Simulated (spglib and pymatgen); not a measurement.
# Sn(CO$_{2}$)$_{2}$ in C2/c

Space group C2/c (No. 15); a = 10.5613 Å, b = 5.7992 Å, c = 8.5011 Å, α = γ = 90.00°, β = 125.19°

```
atom  site  symmetry       x       y       z
----  ----  --------  ------  ------  ------
Sn      4e         2  0.0000  0.1017  0.7500
C       8f         1  0.1987  0.7049  0.0316
O       8f         1  0.0699  0.1920  0.4627
O       8f         1  0.2520  0.0368  0.3541
```

Task: Decompose the zone-centre vibrations into irreducible representations and say which are IR or Raman active.

Result: Point group 2/m, 14 atoms in the primitive cell, 42 modes. Γ = 10Ag + 11Bg + 10Au + 11Bu. Acoustic: Au + 2Bu. IR active: 9Au + 9Bu. Raman active: 10Ag + 11Bg. Silent: none. (Labels as in phonopy's character tables, standard setting.)

Structure: Materials Project mp-542769, relaxed with DFT. Analysis: spglib and pymatgen, 0.01 Å.
